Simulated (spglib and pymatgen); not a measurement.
# K(Mo$_{3}$S$_{4}$)$_{2}$: one structure

A powder of K(Mo₃S₄)₂ is trigonal.

Simulated powder pattern, Cu Kα, λ = 1.54184 Å (kinematic, ideal powder, no thermal factors, no anomalous dispersion; the 18 strongest lines at most, above 1 %, up to 2θ = 90°):

```json
[
 {"2θ (°)": "13.32", "I/Imax (%)": "100"},
 {"2θ (°)": "18.70", "I/Imax (%)": "6.2"},
 {"2θ (°)": "19.05", "I/Imax (%)": "5.8"},
 {"2θ (°)": "30.27", "I/Imax (%)": "20"},
 {"2θ (°)": "32.48", "I/Imax (%)": "7.1"},
 {"2θ (°)": "33.10", "I/Imax (%)": "26"},
 {"2θ (°)": "38.65", "I/Imax (%)": "6.0"},
 {"2θ (°)": "40.02", "I/Imax (%)": "16"},
 {"2θ (°)": "41.05", "I/Imax (%)": "17"},
 {"2θ (°)": "42.77", "I/Imax (%)": "14"},
 {"2θ (°)": "43.26", "I/Imax (%)": "13"},
 {"2θ (°)": "45.31", "I/Imax (%)": "40"},
 {"2θ (°)": "46.44", "I/Imax (%)": "7.6"},
 {"2θ (°)": "49.86", "I/Imax (%)": "6.6"},
 {"2θ (°)": "51.78", "I/Imax (%)": "11"},
 {"2θ (°)": "59.00", "I/Imax (%)": "8.2"},
 {"2θ (°)": "61.96", "I/Imax (%)": "6.8"},
 {"2θ (°)": "69.94", "I/Imax (%)": "8.2"}
]
```

Q: Assign Miller indices and find the cell.

A: Centring R, a = 9.3193 Å, b = 9.3193 Å, c = 11.7315 Å, α = 90.00°, β = 90.00°, γ = 120.00°. Lines: 13.32° (1 0 -1 1), 18.70° (0 1 -1 2), 19.05° (1 1 -2 0), 30.27° (3 -1 -2 1)+(2 1 -3 1), 32.48° (1 0 -1 4), 33.10° (3 -2 -1 2)+(1 2 -3 2), 38.65° (2 2 -4 0), 40.02° (0 1 -1 5), 41.05° (4 -3 -1 1)+(1 3 -4 1), 42.77° (2 1 -3 4)+(3 -1 -2 4), 43.26° (3 1 -4 2)+(4 -1 -3 2), 45.31° (2 2 -4 3)+(4 -2 -2 3), 46.44° (0006), 49.86° (5 -2 -3 1)+(3 2 -5 1), 51.78° (5 -3 -2 2)+(2 3 -5 2), 59.00° (3 2 -5 4)+(5 -2 -3 4), 61.96° (4 -2 -2 6)+(2 2 -4 6), 69.94° (6 0 -6 0). The structure behind the pattern has space group R-3, hexagonal axes (No. 148); the lines alone need not fix it.

The structure is the DFT-relaxed one (GGA, GGA+U or r2SCAN) of Materials Project entry mp-1103534. Worked out with spglib and pymatgen to 0.01 Å.
